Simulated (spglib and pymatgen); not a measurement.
# Zr$_{2}$Ir structure problem

```
CELL_PARAMETERS angstrom
     -3.25089     3.25089     2.89683
      3.25089    -3.25089     2.89683
      3.25089     3.25089    -2.89683
ATOMIC_POSITIONS crystal
  Zr 0.67397 0.17397 0.84794
  Zr 0.32603 0.82603 0.15206
  Zr 0.17397 0.32603 0.50000
  Zr 0.82603 0.67397 0.50000
  Ir 0.75000 0.75000 0.00000
  Ir 0.25000 0.25000 0.00000
```

### Question
Compute the reciprocal basis b1, b2, b3 (a_i·b_j = 2π δ_ij).

### Answer
rows in 1/Å:
```
0.0000  0.9664  1.0845
0.9664  0.0000  1.0845
0.9664  0.9664  0.0000
```

Zone volume 2.026 Å⁻³.

### Question
How many irreducible k-points remain of a Γ-centred 10×10×10 mesh, with time reversal?

### Answer
102 of 1000.

Coordinates from mp-1077297 of the Materials Project (computed, not measured). (spglib and pymatgen; tolerance 0.01 Å.)
